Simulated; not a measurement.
Starting geometry of a relaxation: C2Ti2, start arrangement: centred triangle, atoms in the order Ti-C-Ti-C.

```xyz
4

Ti     0.0000     0.0000     0.0000
C      2.7708     0.0000     0.0000
Ti    -1.3854     2.3996     0.0000
C     -1.3854    -2.3996     0.0000
```
Charge 0, spin multiplicity 1.

### Question
Describe the outcome of relaxing it with PBE0-D3(BJ)/def2-TZVP, restricted.

### Answer
After 17 energy evaluations the energy has fallen by 1502.9 kJ/mol and the atoms rearrange to a network that is planar, 5 bonds (2 C with 2 neighbours, 2 Ti with 3 neighbours). Against the start: Newly counted as bonds: C2–Ti3 (4.80 → 1.82 Å), Ti3–C4 (4.80 → 1.82 Å). The end point (D2h): minimum.

Final geometry:
Distances (Å): Ti1–C2 1.821, Ti1–Ti3 2.598, Ti1–C4 1.821, C2–Ti3 1.821, Ti3–C4 1.821; angles (°): C2–Ti1–Ti3 44.5, C2–Ti1–C4 88.9, Ti3–Ti1–C4 44.5, Ti1–C2–Ti3 91.1, Ti1–Ti3–C2 44.5, Ti1–Ti3–C4 44.5, C2–Ti3–C4 88.9, Ti1–C4–Ti3 91.0.

Another start of this set ends 8.95 kJ/mol lower at this level (planar, 5 bonds (1 C with 2 neighbours, 1 C with 3 neighbours, 1 Ti with 2 neighbours, 1 Ti with 3 neighbours); Cs). The multiplicity was held at 1; other spin states were not compared, and one may lie lower. Bonds are judged by distance (1.2 times the sum of covalent radii, 1.32 for bridging hydrogen, 1.5 where pieces are held stiffly; atoms across a flat four-ring of two O, N, S or halogen bridges, and doubly bridged s-block atoms, are not joined).
